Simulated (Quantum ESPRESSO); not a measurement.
Worked example: self-consistent single point of NaI (P1, 2 atoms in the cell) in Quantum ESPRESSO.

Level of theory: LDA (PZ), GBRV 1.5 ultrasoft (LDA) pseudopotentials (plane waves; Quantum ESPRESSO 7.5).

```
NaI
1.0
    0.00000     3.21866     3.21866
    3.21866     0.00000     3.21866
    3.21866     3.21866     0.00000
Na I
1 1
Direct
  0.99933   0.99897   0.00380
  0.50067   0.50103   0.49620
```

Reference input (self-consistent single point, DFT, LDA (PZ), plane waves, GBRV 1.5 ultrasoft (LDA) pseudopotentials): ecutwfc = 40 Ry; ecutrho = 200 Ry; occupations = fixed; potentials = {Na: na_lda_v1.5.uspp.F.UPF, I: i_lda_v1.uspp.F.UPF}; K_POINTS = automatic 7 7 7 0 0 0; nbnd = 14; conv_thr = 1e-08 Ry; mixing_beta = 0.7. This run's input differs from it in these lines:

```diff
@@ -12,4 +12,4 @@
     ntyp = 2
-    ecutwfc = 40
-    ecutrho = 200
+    ecutwfc = 52
+    ecutrho = 260
     occupations = 'fixed'
```

The program printed (abridged):

```
     Self-consistent Calculation

     iteration #  1     ecut=    52.00 Ry     beta= 0.70

     Threshold (ethr) on eigenvalues was too large:
     Diagonalizing with lowered threshold

     total energy              =    -160.00481288 Ry
     estimated scf accuracy    <       0.01600471 Ry

     iteration #  2     ecut=    52.00 Ry     beta= 0.70

     total energy              =    -160.00832328 Ry
     estimated scf accuracy    <       0.00201251 Ry

     iteration #  3     ecut=    52.00 Ry     beta= 0.70

     total energy              =    -160.00874140 Ry
     estimated scf accuracy    <       0.00007627 Ry

     iteration #  4     ecut=    52.00 Ry     beta= 0.70

     total energy              =    -160.00875095 Ry
     estimated scf accuracy    <       0.00000119 Ry

     iteration #  5     ecut=    52.00 Ry     beta= 0.70

     total energy              =    -160.00875197 Ry
     estimated scf accuracy    <       0.00000008 Ry

     iteration #  6     ecut=    52.00 Ry     beta= 0.70
     End of self-consistent calculation

     Number of k-points >= 100: set verbosity='high' to print the bands.

     highest occupied, lowest unoccupied level (ev):     1.6008    4.9704

!    total energy              =    -160.00875199 Ry
     estimated scf accuracy    <          8.3E-09 Ry

     convergence has been achieved in   6 iterations

     Forces acting on atoms (cartesian axes, Ry/au):

     atom    1 type  1   force =    -0.00053998   -0.00061261    0.00033137
     atom    2 type  2   force =     0.00053998    0.00061261   -0.00033137

     Total force =     0.001246     Total SCF correction =     0.000010

          total   stress  (Ry/bohr**3)                   (kbar)     P=      -13.94
  -0.00009475  -0.00000008   0.00000004          -13.94       -0.01        0.01
  -0.00000008  -0.00009464   0.00000005           -0.01      -13.92        0.01
   0.00000004   0.00000005  -0.00009500            0.01        0.01      -13.97

   JOB DONE.
```

The run converged in 6 iterations. Against the reference run the free energy falls by 1.2 meV/atom, the pressure stays at -1.39 GPa, the largest force stays at 0.023 eV/Å and the gap on the mesh stays at 3.370 eV.

The starting cell comes from a database of computed structures (which also holds hypothetical and non-ambient phases and stackings), without a prior relaxation at this level. Its atoms were displaced at random from the sites of space group no. 225. Spin-orbit coupling is off.

Cost on one core of a shared machine: roughly 30 s.
